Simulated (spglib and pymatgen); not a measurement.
Space group Pnma (No. 62); a = 6.8897 Å, b = 4.0493 Å, c = 8.1249 Å, α = 90.00°, β = 90.00°, γ = 90.00°

```
atom  site  symmetry       x       y       z
----  ----  --------  ------  ------  ------
Er      4c       .m.  0.0454  0.2500  0.6853
Zn      4c       .m.  0.1343  0.2500  0.0632
Pt      4c       .m.  0.2490  0.2500  0.3774
```

Q: How many optical modes are there at Γ, of which symmetry, and which show in IR and Raman spectra?

A: Point group mmm, 12 atoms in the primitive cell, 36 modes. Γ = 6Ag + 3B1g + 6B2g + 3B3g + 3Au + 6B1u + 3B2u + 6B3u. Acoustic: B1u + B2u + B3u. IR active: 5B1u + 2B2u + 5B3u. Raman active: 6Ag + 3B1g + 6B2g + 3B3g. Silent: 3Au. (Labels as in phonopy's character tables, standard setting.)

Q: Which tensor components does the point group allow?

A: 
```
Quantity                                                                                Value
------------------------  -------------------------------------------------------------------
Point group                                                                               mmm
Centre of inversion                                                                       yes
Chiral (Sohncke) group                                                                     no
Spontaneous polarisation                                                            forbidden
Dielectric tensor                                       3 independent; non-zero ε11, ε22, ε33
Piezoelectric tensor                                                                 all zero
Elastic tensor            9 independent; non-zero C11, C12, C13, C22, C23, C33, C44, C55, C66
```

(Cartesian frame: a along x, b in the xy plane; Voigt indices.)

The structure is the DFT-relaxed one (GGA, GGA+U or r2SCAN) of Materials Project entry mp-1102795. Analysis: spglib and pymatgen, 0.01 Å.
